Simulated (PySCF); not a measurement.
Gas-phase reaction: TiCl3NH2 + Cl = TiCl4 + NH2

Computed with PySCF and rigid-rotor harmonic-oscillator thermochemistry at 1 bar. † marks an energy on the PBE0/def2-TZVP geometry and frequencies; other levels use their own. 6-31G* has spherical d functions here. Open shells (unrestricted): Cl (multiplicity 2, electronic degeneracy 6), NH2 (multiplicity 2); the rest are closed-shell singlets. Spin-orbit splitting is ignored; it lowers the true energy and changes the entropy of Cl. B3LYP is the form with VWN-RPA correlation. TiCl3NH2: computed as isolated molecules; such fragments, hydroxides, amides, oligomers or adducts are transient or little studied in the gas. The harmonic model lacks anharmonicity and excited electronic states, which grow with temperature; levels with a mode under 35 cm⁻¹ are left out. Soft modes under 120 cm⁻¹ make the harmonic entropy rough for TiCl3NH2, TiCl4.

```tsv
level	ΔE electronic, kJ	ΔH°(298 K), kJ	ΔS°(298 K), J/K	ΔG°(1000 K), kJ
B3LYP/6-31G*	-15	-24	-10	-10
B3LYP/def2-TZVP†	-36	-45	-11	-29
PBE/def2-SVP	-33	-42	-10	-28
PBE0/def2-QZVP†	-43	-51	-11	-36
PBE0/def2-SVP†	-26	-35	-11	-20
PBE0/def2-TZVP	-40	-49	-11	-34
r2SCAN/def2-TZVP†	-55	-64	-11	-49
LDA/def2-TZVP†	-31	-40	-11	-25
ωB97M-V/def2-TZVP†	-31	-40	-11	-24
ωB97X-V/def2-TZVP†	-29	-37	-11	-22
```
ΔH° is lowest at r2SCAN/def2-TZVP† and highest at B3LYP/6-31G*. No reference value is set beside these.
